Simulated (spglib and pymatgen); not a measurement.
```cif
data_BNdPt3
_chemical_formula_sum 'Nd1 B1 Pt3'
_space_group_name_H-M_alt 'P4mm'
_space_group_IT_number 99
_space_group_name_Hall 'P 4 -2'
_cell_length_a 4.02110
_cell_length_b 4.02110
_cell_length_c 5.08641
_cell_angle_alpha 90.000
_cell_angle_beta 90.000
_cell_angle_gamma 90.000
loop_
_atom_site_label
_atom_site_type_symbol
_atom_site_symmetry_multiplicity
_atom_site_Wyckoff_symbol
_atom_site_fract_x
_atom_site_fract_y
_atom_site_fract_z
_atom_site_occupancy
Nd1 Nd 1 a 0.00000 0.00000 0.98246 1
B1 B 1 b 0.50000 0.50000 0.68704 1
Pt1 Pt 2 c 0.00000 0.50000 0.49953 1
Pt2 Pt 1 b 0.50000 0.50000 0.09934 1
```

Task: What layers does a cut along (101) meet, and what is the surface unit cell?

Result: Surface mesh 4.021 Å × 6.484 Å, angle 90.0°, area 26.07 Å². The stacking repeats (up to a lateral shift) every 3.154 Å. Layers (atoms within 0.1 Å grouped), per mesh:

```tsv
layer	height (Å)	atoms	gap to next (Å)
1	0.03	Nd Pt	0.62
2	0.65	B	0.99
3	1.63	Pt	0.31
4	1.95	Pt	1.24
```

Coordinates from mp-11597 of the Materials Project (computed, not measured). Analysis: spglib and pymatgen, 0.01 Å.
